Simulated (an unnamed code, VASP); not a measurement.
# PtSe2: VASP beside the unnamed code

One calculation is typed for both programs; each brings its own data sets. How far apart do they land? The cell is taken from a series of runs on this material, whose earlier steps may have relaxed, scaled, displaced or heated it; both programs get it as it stands.

Program: the unnamed code. Level of theory: plane waves, with VASP 6.6.1 beside it; PBE. Results are calculated unless marked as measured.

### Step 1. Starting point

The structure is trigonal, space group P-3m1 (No. 164). The conventional cell has a = 3.766 Å, b = 3.766 Å, c = 4.848 Å, α = 90.00°, β = 90.00°, γ = 120.00°. Pt has 6 Se at 2.53 Å nearest. Nearest to Se lie 3 Pt at 2.53 Å. It derives from Pt1Se2. Farther neighbours and most contacts between anions are not listed.

### Step 2. VASP: single point, PBE

With cell and atoms fixed, the geometry can't cause a difference; cores, projectors, grids and the points listed under the comparison can.

Lines of VASP's logs that name or quote its potential files are left out.

INCAR

```
SYSTEM = PtSe2
PREC = Accurate
ENCUT = 500
EDIFF = 1E-06
NELM = 120
ISMEAR = -1
SIGMA = 0.02
LREAL = .FALSE.
ALGO = Normal
GGA = PE
NBANDS = 17
LASPH = .TRUE.
LORBIT = 11
LWAVE = .FALSE.
LCHARG = .FALSE.
ISIF = 2
GGA_COMPAT = .FALSE.
KPAR = 2
```

POSCAR

```
PtSe2
1.0
    3.7664504449      0.0000000000      0.0000000000
   -1.8832252224      3.2618417674      0.0000000000
    0.0000000000      0.0000000000      4.8484975603
Pt Se
1 2
Direct
    0.0000000000      0.0000000000      0.5000000000
    0.3333333333      0.6666666667      0.7650377440
    0.6666666667      0.3333333333      0.2349622560
```

KPOINTS

```
Automatic mesh
0
Gamma
12 12 6
0 0 0
```

PAW data sets: Pt and Se (PBE family, release 64).

Launch:

```bash
$ mpirun -np 2 vasp_std
```

Numbers of over 12 decimals in the logs are rounded to 6 here.

Log:

```text
[banner, memory and clock lines left out]
running    2 mpi-ranks, on    1 nodes
 distrk:  each k-point on    1 cores,    2 groups
 distr:  one band on    1 cores,    1 groups

 POSCAR found type information on POSCAR PtSe
 POSCAR found :  2 types and       3 ions
 LDA part: xc-table for (Slater+PW92), standard interpolation
 POSCAR, INCAR and KPOINTS ok, starting setup
 FFT: planning ... GRIDC
 FFT: planning ... GRID_SOFT
 FFT: planning ... GRID
 WAVECAR not read
 entering main loop
       N       E                     dE             d eps       ncg     rms          rms(c)
DAV:   1     0.110735639031E+03    0.11074E+03   -0.10110E+04  3400   0.112E+03
DAV:   2    -0.102007874276E+02   -0.12094E+03   -0.11774E+03  4319   0.216E+02
DAV:   3    -0.149010209896E+02   -0.47002E+01   -0.46635E+01  4084   0.439E+01
DAV:   4    -0.149343897198E+02   -0.33369E-01   -0.33355E-01  4315   0.400E+00
DAV:   5    -0.149347091787E+02   -0.31946E-03   -0.31944E-03  4292   0.378E-01    0.121E+01
DAV:   6    -0.144288214352E+02    0.50589E+00   -0.45075E+00  3458   0.193E+01    0.772E+00
DAV:   7    -0.142157067348E+02    0.21311E+00   -0.84977E-01  3461   0.921E+00    0.383E+00
DAV:   8    -0.142031382344E+02    0.12569E-01   -0.56514E-02  3685   0.162E+00    0.816E-01
DAV:   9    -0.142002732318E+02    0.28650E-02   -0.84718E-03  3898   0.909E-01    0.186E-01
DAV:  10    -0.142004033341E+02   -0.13010E-03   -0.14196E-03  4032   0.233E-01    0.370E-02
DAV:  11    -0.142004080682E+02   -0.47341E-05   -0.44859E-05  4289   0.460E-02    0.293E-02
DAV:  12    -0.142004089833E+02   -0.91511E-06   -0.59109E-06  3745   0.170E-02
   1 F= -.14200409E+02 E0= -.14199696E+02  d E =-.142670E-02
```

From OUTCAR (step 2):

```text
ion  position               nearest neighbor table
   1  0.000  0.000  0.500-   2 2.53   3 2.53   2 2.53   3 2.53   3 2.53   2 2.53
   2  0.333  0.667  0.765-   1 2.53   1 2.53   1 2.53
   3  0.667  0.333  0.235-   1 2.53   1 2.53   1 2.53

  LATTYP: Found a hexagonal cell.
 ALAT       =     3.7664504449
 C/A-ratio  =     1.2872856370

 Subroutine GETGRP returns: Found 12 space group operations
 (whereof 12 operations were pure point group operations)

The static configuration has the point symmetry D_3d.

 Found    100 irreducible k-points:

   k-points           NKPTS =    100   k-points in BZ     NKDIM =    100   number of bands    NBANDS=     17

   dimension x,y,z NGX =    28 NGY =   28 NGZ =   36
   dimension x,y,z NGXF=    56 NGYF=   56 NGZF=   72

   ENCUT  =  500.0 eV  36.75 Ry    6.06 a.u.   6.87  6.87  8.84*2*pi/ulx,y,z

   NELECT =      22.0000    total number of electrons

 k-points in reciprocal lattice and weights: Automatic mesh
   0.00000000  0.00000000  0.00000000       0.001
   0.08333333  0.00000000  0.00000000       0.007
   0.16666667  0.00000000  0.00000000       0.007
   0.25000000  0.00000000  0.00000000       0.007
   0.33333333  0.00000000  0.00000000       0.007
   0.41666667  0.00000000  0.00000000       0.007
   0.50000000  0.00000000  0.00000000       0.003
   0.08333333  0.08333333  0.00000000       0.007
   0.16666667  0.08333333  0.00000000       0.014
[...]
0.33333333  0.25000000  0.50000000       0.014
   0.33333333  0.33333333  0.50000000       0.002

 average (electrostatic) potential at core
       1 -68.3423       2 -52.5972       3 -52.5972

 E-fermi :   6.7110

 k-point     1 :       0.0000    0.0000    0.0000
  band No.  band energies     occupation
    ...
      6       2.8913      2.00000
      7       2.8913      2.00000
      8       4.1973      2.00000
      9       5.6841      2.00000
     10       5.6841      2.00000
     11       7.4430      0.00000
     12       7.7726      0.00000
     13       7.7726      0.00000
     14      10.0717      0.00000
     15      10.7924      0.00000
    ...

 k-point     2 :       0.0833    0.0000    0.0000
  band No.  band energies     occupation
    ...
      6       2.7909      2.00000
      7       2.8372      2.00000
      8       4.0386      2.00000
      9       5.3542      2.00000
     10       5.5657      2.00000
     11       6.8382      0.00345
     12       7.8678      0.00000
     13       8.1392      0.00000
     14      10.5680      0.00000
     15      11.2439      0.00000
    ...

 k-point     3 :       0.1667    0.0000    0.0000
  band No.  band energies     occupation
    ...
      7       2.7112      2.00000
      8       3.6117      2.00000
      9       4.8864      2.00000
     10       5.2365      2.00000
     11       6.0683      2.00000
     12       8.1302      0.00000
     13       8.3335      0.00000
     14      11.4576      0.00000
     15      12.0901      0.00000
     16      13.5387      0.00000
    ...

  Total        1.4963663      1.4963663      1.4114005      0.0000000      0.0000000      0.0000000
  in kB       40.2481722     40.2481722     37.9628245      0.0000000      0.0000000      0.0000000
  external PRESSURE =      39.4863896 kB  Pullay stress =       0.0000000 kB

  energy-cutoff  :      500.00
  volume of cell :       59.57
      direct lattice vectors                 reciprocal lattice vectors
     3.766450445  0.000000000  0.000000000     0.265501967  0.153287632  0.000000000
    -1.883225222  3.261841767  0.000000000     0.000000000  0.306575264  0.000000000
     0.000000000  0.000000000  4.848497560     0.000000000  0.000000000  0.206249459

 POSITION                                       TOTAL-FORCE (eV/Angst)
 -----------------------------------------------------------------------------------
      0.00000      0.00000      2.42425        -0.000000      0.000000      0.000000
     -0.00000      2.17456      3.70928         0.000000      0.000000     -0.024069
      1.88323      1.08728      1.13921        -0.000000      0.000000      0.024069
 -----------------------------------------------------------------------------------
    total drift:                                0.000000     -0.000000     -0.000000

  FREE ENERGIE OF THE ION-ELECTRON SYSTEM (eV)
  ---------------------------------------------------
  free  energy   TOTEN  =       -14.2004089833 eV

  energy  without entropy=      -14.1989822788  energy(sigma->0) =      -14.19969563

 total charge
# of ion       s       p       d       tot
------------------------------------------
    1        0.673   0.672   8.027   9.372
    2        1.488   2.217   0.070   3.775
    3        1.488   2.217   0.070   3.775
--------------------------------------------------
tot          3.650   5.106   8.166  16.922

[... 3 further parts left out ...]
```

The run ends at a pressure of 3.95 GPa, with forces up to 0.024 eV/Å.

### Step 3. The unnamed code: single point, PBE

The unnamed code runs on its PAW soft_1 files.

The same cell, functional, mesh and smearing now go to the unnamed code, which takes its cutoff from its data sets.

input.yaml

```yaml
crystal:
  lattice:
    - [3.7664504449, 0.0, 0.0]
    - [-1.8832252224, 3.2618417674, 0.0]
    - [0.0, 0.0, 4.8484975603]
  atoms:
    - { symbol: Pt, position: [0.0, 0.0, 0.5] }
    - { symbol: Se, position: [0.3333333333, 0.6666666667, 0.765037744] }
    - { symbol: Se, position: [0.6666666667, 0.3333333333, 0.234962256] }
kpoints:
  mp_grid: { grid: [12, 12, 6] }
  band_path:
    path:
      - [[0.0, 0.0, 0.0], [0.5, 0.0, 0.0], [0.33333333, 0.33333333, 0.0], [0.0, 0.0, 0.0], [0.0, 0.0, 0.5], [0.5, 0.0, 0.5], [0.33333333, 0.33333333, 0.5], [0.0, 0.0, 0.5]]
      - [[0.5, 0.0, 0.5], [0.5, 0.0, 0.0]]
      - [[0.33333333, 0.33333333, 0.5], [0.33333333, 0.33333333, 0.0]]
    npoints: 10
hamiltonian:
  xc: pbe
  pseudopotentials: { kind: paw, paw: { folder: soft_1 } }
scf:
  occupations: { method: fermi_dirac, width: 0.02 }
  n_extra_bands: 5
output:
  eigenvalues: true
  forces: true
  stress: true
  write_density: true
  write_potential: true
  elf: true
  volumetric_format: npy
```

Launch:

```bash
$ dft run input.yaml --threads 2 --pin off --max-ram 92160MiB --backend cuda --events-out ev --progress --plain --runs-dir out --devices 1 --max-vram 13GiB
```

Log:

```text
scf.n_extra_bands = 5 over 25 filled bands (N_el = 50.0): the run solves 30 bands
GPUs: using 1 of 1 available (devices: 1).
Engine: dft, x86_64-unknown-linux-gnu
Pseudopotentials: kind: paw
Pseudopotential: Pt, paw, valence charge 18, recommended cutoff 420 eV (normal), soft_1/Pt.paw
Pseudopotential: Se, paw, valence charge 16, recommended cutoff 420 eV (normal), soft_1/Se.paw
Functional definition: PBE
  parameter kappa = 0.804
  parameter beta = 0.066725
  exchange = pbe_x(kappa = kappa, mu = beta*pi^2/3)
  correlation = pbe_c(beta = beta)
device memory: the entry about to start is reckoned to put 2.0 GiB on a device that reports 49.9 GiB free (of which the cap on the GPU budget leaves the run 13.0 GiB)
GPU FFT provider: cuFFT
GPU libraries: cuBLAS 13.8.2, cuFFT 12.4.0, cuSOLVER 12.3.4
Crystal: 3 atoms, lattice volume = 59.567 Å³
Basis set: ecut = 420 eV, 1169 PW (Γ), exchange–correlation on 54×54×72 points (8 copies of the dense FFT grid, shifted against one another)
Bands: 30, of which v1, the nominal top of the filled ones, is band 25 counted from 1 (24 counted from 0)
Symmetry: 12 space group operations
Space group: P-3m1 (ITA 164), of the structure as read, at distance tolerance 3.9e-5 Å
k-points: 100 of 864
Non-local potential: Pt, projectors of the file, l = 0: 3, l = 1: 2, l = 2: 2, l = 3: 1
Non-local potential: Se, projectors of the file, l = 0: 2, l = 1: 2, l = 2: 3, l = 3: 1
PAW form: soft (Blöchl's): semilocal exchange-correlation on the pseudo side does not see the compensation charge
PAW one-centre angular grid: Pt, 590 points (default); XC on 64 Gauss nodes
PAW one-centre angular grid: Se, 590 points (default); XC on 64 Gauss nodes
Initial density: superposition of atomic densities (chi_scale 0.1, normalization cell, long waves kept (reshape's long-wave potential 0.01 eV rms))
Initial wavefunctions: pseudopotential atomic-orbital guess
GPU buffer pool allocated for 26244 grid points (all kernels)
GPU transforms: local potential and band sums: pruned to the plane-wave sphere, on 25×25×36
Functional: x = pbe(κ = 0.804, μ = 0.219515), c = pbe(β = 0.066725)
SCF iter   1: F=—  HF=-23464.122477 eV  |F-HF|=—  |Δ(HF+E_count)|=         —  Δρ=4.83e-2  dr2=6.80e-1  ethr=3.10e-3  ⟨swp⟩=5.1  Hψ=11274  notcnv=0
preconditioner: auto → Kerker (q_TF=auto, 2.650 Å⁻¹)  [metal: Δε(μ)=0.051 eV  Ē_g=10.038 eV  σ=0.020 eV  W_gap=0.49  n_scr=22 (ndim 8)  ℏωp=22.6 eV  f_vac=0.008  D(μ)=1.28/eV (n_scr^D=8)]
SCF iter   2: F=—  HF=-23464.021278 eV  |F-HF|=—  |Δ(HF+E_count)|=   1.01e-1  Δρ=2.50e-2  dr2=2.19e-1  ethr=1.36e-3  ⟨swp⟩=2.0  Hψ=4292  notcnv=0
SCF iter   3: F=—  HF=-23463.985246 eV  |F-HF|=—  |Δ(HF+E_count)|=   3.60e-2  Δρ=8.04e-3  dr2=3.51e-2  ethr=4.38e-4  ⟨swp⟩=2.0  Hψ=3530  notcnv=0
SCF iter   4: F=—  HF=-23463.980167 eV  |F-HF|=—  |Δ(HF+E_count)|=   5.08e-3  Δρ=1.57e-3  dr2=3.80e-3  ethr=7.01e-5  ⟨swp⟩=3.2  Hψ=5920  notcnv=0
SCF iter   5: F=—  HF=-23463.980119 eV  |F-HF|=—  |Δ(HF+E_count)|=   4.84e-5  Δρ=8.01e-4  dr2=8.08e-4  ethr=7.60e-6  ⟨swp⟩=2.0  Hψ=5600  notcnv=0
SCF iter   6: F=—  HF=-23463.979751 eV  |F-HF|=—  |Δ(HF+E_count)|=   3.68e-4  Δρ=3.05e-4  dr2=9.61e-5  ethr=1.62e-6  ⟨swp⟩=2.0  Hψ=5600  notcnv=0
SCF iter   7: F=—  HF=-23463.979779 eV  |F-HF|=—  |Δ(HF+E_count)|=   2.83e-5  Δρ=7.62e-5  dr2=5.07e-6  ethr=1.92e-7  ⟨swp⟩=2.0  Hψ=4385  notcnv=0
SCF iter   8: F=—  HF=-23463.979781 eV  |F-HF|=—  |Δ(HF+E_count)|=   2.08e-6  Δρ=3.49e-5  dr2=1.13e-6  ethr=1.01e-8  ⟨swp⟩=2.0  Hψ=5097  notcnv=0
SCF iter   9: F=—  HF=-23463.979782 eV  |F-HF|=—  |Δ(HF+E_count)|=   5.02e-7  Δρ=1.36e-5  dr2=1.29e-7  ethr=2.26e-9  ⟨swp⟩=2.0  Hψ=4070  notcnv=0
SCF iter  10: F=-23463.979782 eV  HF=-23463.979782 eV  |F-HF|=9.65e-9  |Δ(HF+E_count)|=   5.32e-8  Δρ=5.34e-6  dr2=1.49e-8  ethr=2.00e-10  ⟨swp⟩=10.5  Hψ=31104  notcnv=0
SCF 1 converged in 10 iterations: F = -23463.979782 eV  dr2 = 1.49e-8
  greatest PAW one-centre occupation: 1.000 electrons in one spin orbital (limit 2), on the Pt atom at site 0 (counted from 0), in its partial waves of l = 0
device memory: the entry about to start is reckoned to put 1.6 GiB on a device that reports 42.9 GiB free (of which the cap on the GPU budget leaves the run 13.0 GiB)
NSCF: frozen V_eff on 93 k-points, pencils in batches of 32, up to order 132
SCF converged after 10 iterations
Free energy (F): -23463.979782 eV
Harris-Foulkes:  -23463.979782 eV  (|F-HF|=9.65e-9)
Internal energy: -23463.978369 eV  (E = F + TS)
E sigma→0 (E₀):  -23463.979075 eV
Entropy (-TS):   -0.001413 eV (-0.471 meV/atom)
Fermi energy:    13.299307 eV
--- Per-component energies (eV) ---
  E_band       = -956.157840
  E_kinetic    = 817.889465
  E_local      = -6904.684124  (includes V_loc(G=0)·N_el)
  E_nonlocal   = -503.949466
  E_hartree    = 3391.445596
  E_xc         = -403.053380
  E_vxc        = -452.950503  (∫ρ·V_xc dr)
  E_paw        = -13744.674727  (= ΣΔE_a)
  E_vpaw       = -695.355882  (= ΣTr[D̂ρ^β])
  E_aug_tail   = 0.000382  (compensation charges beyond the density's cutoff)
  E_ewald      = -6116.952115
  E_smearing   = -0.001413  (= −TS)
  E_closure    = 0.000000  (closes the sum)
  Σ components = -23463.979782   (vs F -23463.979782, Δ=0.00e0)
--- Forces (eV/Å), atoms counted from 1 ---
  atom   1  Pt    -0.00000000     0.00000000     0.00000000
  atom   2  Se    -0.00000000    -0.00000000    -0.03007105
  atom   3  Se     0.00000000     0.00000000     0.03007105
  max |Σ_I F_I| component: 5.39e-28 eV/Å
--- Stress (GPa, compression-positive) ---
        4.047301      -0.000000       0.000000
       -0.000000       4.047301       0.000000
        0.000000       0.000000       3.813374
  P = ⅓ Tr σ = 3.9693 GPa (39.693 kbar)
--- Band table (eV; the first three rows and the last of 100) ---
  k-point 0: bands = [... 21 lower, 10.7794, 12.2648, 12.2648, 14.0207, 14.3556, 14.3556, 16.6590, 17.3745, ... 1 higher]
  k-point 1: bands = [... 21 lower, 10.7610, 12.0566, 12.0566, 13.2729, 14.6708, 14.6708, 16.9384, 18.0961, ... 1 higher]
  k-point 2: bands = [... 21 lower, 10.6324, 11.7200, 11.7200, 12.0630, 15.2695, 15.2695, 17.6952, 19.2212, ... 1 higher]
  k-point 99: bands = [... 21 lower, 8.9730, 9.8197, 10.7929, 10.7929, 15.5724, 15.5724, 19.8400, 20.8582, ... 1 higher]
```

Run time: 22 s. Hardware: 1 × NVIDIA H100 80GB HBM3 (shared by up to 6 runs) with 2 threads of AMD EPYC 7R13 (Zen 3), shared host; peak memory 0.99 GiB.

In the SCF lines HF is the Harris–Foulkes energy and dr2 the Hartree energy of the density residual, in eV; the loop may stop once dr2 is under the threshold and the program's other checks hold. Hψ counts applications of the Hamiltonian.

### Step 4. Comparison

Known differences besides the potentials themselves: the data sets hold 50 valence electrons in the unnamed code (on its PAW soft_1 files) and 22 in VASP; the cutoff is 420 eV in the unnamed code and 500 eV in VASP. Total energies have different zeros and are not compared.

Compared:

```
      quantity  unnamed  VASP  difference
pressure (GPa)    3.97  3.95       +0.02
```

The largest component of a force difference here is 6 meV/Å.

### Step 5. Outcome

| Item | Value |
| --- | --- |
| difference in pressure (single point, PBE) | 0.021 GPa |

What this shows: The difference in pressure is 0.021 GPa (single point, PBE), within the 1 GPa picked in this series as the mark of a large difference. The data sets hold unlike numbers of valence electrons (50 in the unnamed code and 22 in VASP), so part of the differences may come from the potentials. Such differences can come from data sets, numerical settings and the points named under the comparisons, not from the functional's error against experiment.

[Lines on the potential files, build, host, timing and source positions are cut from VASP's logs without a mark.]

[Logs are printed without paths, hosts, clocks, repeated set-up lines and the standing remarks that a program may print on its own settings, such as how far it seeks lower states.]

[Hosts, paths, dates, database ids (printed as entryN), source tags and the programs' standing remarks are cut or masked in the printed files.]

[VASP runs that did not converge can be left out without a line of their own.]
